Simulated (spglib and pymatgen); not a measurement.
Simulated powder pattern, Fe Kα, λ = 1.93735 Å (kinematic, ideal powder, no thermal factors, no anomalous dispersion; the 14 strongest lines at most, above 1 %, up to 2θ = 90°):

```
2θ (°)  I/Imax (%)
------  ----------
14.64          7.5
29.53          9.9
31.14          100
40.66           43
48.30           35
53.40           24
57.63           11
58.59           19
64.93           12
74.84          9.4
79.25           17
81.62           16
84.89           12
85.60          7.9
```

Task: Pick the candidate that matches the pattern.
A. Li7BiO6, P1 (No. 1), a = 5.4346 Å, b = 5.4840 Å, c = 5.9512 Å, α = 63.53°, β = 64.43°, γ = 60.86°
B. Ba3(LiBi)4, Immm (No. 71), a = 5.1353 Å, b = 7.8519 Å, c = 16.8700 Å, α = β = γ = 90.00°
C. Li3YBi2, P-3m1 (No. 164), a = b = 4.6380 Å, c = 7.3243 Å, α = β = 90.00°, γ = 120.00°
D. Li3LaBi2, P-3m1 (No. 164), a = b = 4.7355 Å, c = 7.6028 Å, α = β = 90.00°, γ = 120.00°

Result: D, Li3LaBi2, P-3m1 (No. 164), a = b = 4.7355 Å, c = 7.6028 Å, α = β = 90.00°, γ = 120.00°

Other candidates: Ba3(LiBi)4, DFT-relaxed, Materials Project mp-1095231; Li3YBi2, DFT-relaxed, Materials Project mp-1018782; Li7BiO6, DFT-relaxed, Materials Project mp-38487.

Structure: Materials Project mp-1018768, relaxed with DFT. (spglib and pymatgen; tolerance 0.01 Å.)
